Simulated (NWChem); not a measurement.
Two isomers of C4H5FO, each optimised at PBE0/def2-SVP with NWChem. Flexible species stand in one conformer each, which need not be the lowest. 

A: O=C1CC(F)C1
B: O=CC1(F)CC1

### Question
Which is lower in energy, by how much, and how do their other properties compare?

### Answer
A is lower by 8.4 kcal/mol in electronic energy; with zero-point energies, B − A = 7.9 kcal/mol.
|  | A | B |
|---|---|---|
| highest occupied level (eV) | -7.35 | -7.66 |
| orbital gap (eV) | 6.53 | 6.70 |
| dipole (D) | 1.45 | 1.55 |
| highest harmonic frequency (cm⁻¹) | 3167 | 3273 |
| zero-point energy (kcal/mol) | 52.5 | 52.0 |
